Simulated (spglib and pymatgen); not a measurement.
Space group Pnma (No. 62); a = 5.9643 Å, b = 8.2071 Å, c = 5.6727 Å, α = β = γ = 90.00°

```json
[
 {"atom": "Pr", "site": "4c", "symmetry": ".m.", "x": "0.4389", "y": "0.2500", "z": "0.4809"},
 {"atom": "In", "site": "4b", "symmetry": "-1", "x": "0.0000", "y": "0.0000", "z": "0.5000"},
 {"atom": "O", "site": "4c", "symmetry": ".m.", "x": "0.0490", "y": "0.2500", "z": "0.6201"},
 {"atom": "O", "site": "8d", "symmetry": "1", "x": "0.1967", "y": "0.0625", "z": "0.1937"}
]
```

**Question.** Do the factor-group analysis of the Γ-point phonons.

**Answer.** Point group mmm, 20 atoms in the primitive cell, 60 modes. Γ = 7Ag + 5B1g + 7B2g + 5B3g + 8Au + 10B1u + 8B2u + 10B3u. Acoustic: B1u + B2u + B3u. IR active: 9B1u + 7B2u + 9B3u. Raman active: 7Ag + 5B1g + 7B2g + 5B3g. Silent: 8Au. (Labels as in phonopy's character tables, standard setting.)

**Question.** Which tensor components does the point group allow?

**Answer.** 
| Quantity | Result |
|---|---|
| Point group | mmm |
| Centre of inversion | yes |
| Chiral (Sohncke) group | no |
| Spontaneous polarisation | forbidden |
| Dielectric tensor | 3 independent; non-zero ε11, ε22, ε33 |
| Piezoelectric tensor | all zero |
| Elastic tensor | 9 independent; non-zero C11, C12, C13, C22, C23, C33, C44, C55, C66 |

(Cartesian frame: a along x, b in the xy plane; Voigt indices.)

Structure: Materials Project mp-1105130, relaxed with DFT. Worked out with spglib and pymatgen to 0.01 Å.
